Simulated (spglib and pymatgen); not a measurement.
Simulated powder pattern, Cu Kα, λ = 1.54184 Å (kinematic, ideal powder, no thermal factors, no anomalous dispersion; the 14 strongest lines at most, above 1 %, up to 2θ = 90°):

```csv
2θ (°),I/Imax (%)
11.75,11
30.62,21
31.42,13
35.06,85
35.76,90
37.08,100
46.15,29
52.47,23
55.45,12
57.33,20
65.12,14
67.75,17
71.59,11
75.29,20
```

Question: Pick the candidate that matches the pattern.
(A) Zr3Ni3Sb4, I-43d (No. 220), a = b = c = 9.0926 Å, α = β = γ = 90.00°
(B) Zr5AlSb3, P6₃/mcm (No. 193), a = b = 8.6981 Å, c = 5.8403 Å, α = β = 90.00°, γ = 120.00°
(C) Zr5AlPb3, P6₃/mcm (No. 193), a = b = 8.8223 Å, c = 5.9561 Å, α = β = 90.00°, γ = 120.00°
(D) Zr3Sb4Pt3, I-43d (No. 220), a = b = c = 9.4443 Å, α = β = γ = 90.00°

Answer: B, Zr5AlSb3, P6₃/mcm (No. 193), a = b = 8.6981 Å, c = 5.8403 Å, α = β = 90.00°, γ = 120.00°

Other candidates: Zr3Sb4Pt3, DFT-relaxed, Materials Project mp-1207448; Zr3Ni3Sb4, DFT-relaxed, Materials Project mp-17926; Zr5AlPb3, DFT-relaxed, Materials Project mp-1106219.

Coordinates from mp-1106245 of the Materials Project (computed, not measured). Worked out with spglib and pymatgen to 0.01 Å.
